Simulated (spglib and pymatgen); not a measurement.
EuIn3: cubic, a = 4.7185 Å, b = 4.7185 Å, c = 4.7185 Å, α = 90.00°, β = 90.00°, γ = 90.00°.

Compute d for (-2 -1 3) and (-1 0 3) and their interplanar angle.

d(-2 -1 3) = 1.261 Å, d(-1 0 3) = 1.492 Å, angle between normals 21.6°; both lie in the zone [-3 3 -1].

Compute d for (3 -2 3) and (-2 3 0) and their interplanar angle.

d(3 -2 3) = 1.006 Å, d(-2 3 0) = 1.309 Å, angle between normals 135.2°; both lie in the zone [-9 -6 5].

Compute d for (3 -1 -2) and (233) and their interplanar angle.

d(3 -1 -2) = 1.261 Å, d(233) = 1.006 Å, angle between normals 99.8°; both lie in the zone [3 -13 11].

Coordinates from mp-1184378 of the Materials Project (computed, not measured). Worked out with spglib and pymatgen to 0.01 Å.
